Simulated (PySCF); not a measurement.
Gas-phase reaction: 3 SiOF2 + 3 H2O ⇌ (H2SiO)3 + 3 F2O

Method: PySCF energies plus ideal-gas RRHO corrections (1 bar). † marks an energy on the PBE0/def2-TZVP geometry and frequencies; other levels use their own. CCSD(T) freezes the core. 6-31G* has spherical d functions here. All species are closed-shell singlets. B3LYP is the form with VWN-RPA correlation. SiOF2, (H2SiO)3: computed as isolated molecules; such fragments, hydroxides, amides, oligomers or adducts are transient or little studied in the gas. CCSD(T) isn't extrapolated to the basis-set limit. The harmonic model lacks anharmonicity and excited electronic states, which grow with temperature; levels with a mode under 35 cm⁻¹ are left out. Soft modes under 120 cm⁻¹ make the harmonic entropy rough for (H2SiO)3.

ΔH° and ΔS° at 298 K: B3LYP/6-31G* 1974 kJ, -302 J/K; B3LYP/def2-TZVP† 2190 kJ, -308 J/K; BLYP/def2-TZVP† 2122 kJ, -308 J/K; CCSD(T)/def2-SVP† 2094 kJ, -308 J/K; HF/6-31G* 2218 kJ, -312 J/K.

Q: With the heat capacities included, give log10 K (1 bar) at 500, 1000, 1200, 2000, 2500 K from B3LYP/6-31G*, B3LYP/def2-TZVP†, BLYP/def2-TZVP†, CCSD(T)/def2-SVP†, HF/6-31G*.

A: 
```csv
T (K),B3LYP/6-31G*,B3LYP/def2-TZVP†,BLYP/def2-TZVP†,CCSD(T)/def2-SVP†,HF/6-31G*
500,-222.0,-245.0,-237.8,-235.0,-248.2
1000,-118.7,-130.3,-126.7,-125.3,-132.2
1200,-101.3,-111.1,-108.1,-106.9,-112.8
2000,-66.2,-72.2,-70.4,-69.7,-73.5
2500,-55.5,-60.4,-58.9,-58.4,-61.5
```
